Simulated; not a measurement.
Isomers of C2H2Cl2, B3LYP-D3(BJ)/def2-TZVP minima from an xTB search, which can miss the lowest.
Isomer 1, SMILES Cl/C=C\Cl (charge 0, multiplicity 1):
```tsv
atom	x (Å)	y (Å)	z (Å)
Cl	1.7249	1.1427	0.0511
C	0.6509	-0.2010	0.0135
C	-0.6709	-0.1176	-0.0169
Cl	-1.5681	1.3505	-0.0245
H	1.1407	-1.1636	0.0162
H	-1.2775	-1.0110	-0.0394
```
Isomer 2, SMILES Cl/C=C/Cl (charge 0, multiplicity 1, Z-matrix in Å and degrees):
```
C
C 1 1.3222
H 1 1.0795 2 123.72
H 2 1.0795 1 123.72 3 -180.00
Cl 2 1.7304 4 114.59 1 -180.00
Cl 1 1.7304 3 114.59 2 180.00
```

Frozen-core correlation.

The values were computed with an electronic-structure code (Gaussian basis) for Hartree–Fock, density functionals and correlated methods. Each number belongs to the level named beside it.

The energy of isomer 2 above isomer 1 is E(isomer 2) − E(isomer 1). Total energies (hartree):

```json
[
 {"level": "HF/cc-pV(T+d)Z", "isomer 2": "-995.9362922", "isomer 1": "-995.9359034"},
 {"level": "CCSD(T)/cc-pV(T+d)Z", "isomer 2": "-996.7103460", "isomer 1": "-996.7108908"},
 {"level": "HF/cc-pV(Q+d)Z", "isomer 2": "-995.9484273", "isomer 1": "-995.9481629"},
 {"level": "CCSD(T)/cc-pV(Q+d)Z", "isomer 2": "-996.7795614", "isomer 1": "-996.7803853"}
]
```

Problem. Work out the energy of isomer 2 above isomer 1 at the basis-set limit: extrapolate the CCSD(T) correlation part as X⁻³, take Hartree–Fock from the larger set.

Solution. 
1. Differences (1 hartree = 627.509 kcal/mol): HF/cc-pV(T+d)Z -0.244; CCSD(T)/cc-pV(T+d)Z 0.342; HF/cc-pV(Q+d)Z -0.166; CCSD(T)/cc-pV(Q+d)Z 0.517.
2. Correlation parts, CCSD(T) less HF: 0.586 in cc-pV(T+d)Z (X = 3), 0.683 in cc-pV(Q+d)Z (X = 4).
3. Limit (4³·(0.683) − 3³·(0.586))/(4³ − 3³) = 0.754; with HF/cc-pV(Q+d)Z it gives 0.588.
Result: 0.59 kcal/mol, against 0.34 at CCSD(T)/cc-pV(T+d)Z. It is an estimate of this method's limit, not of the exact value.

The program is a code for electronic structure.
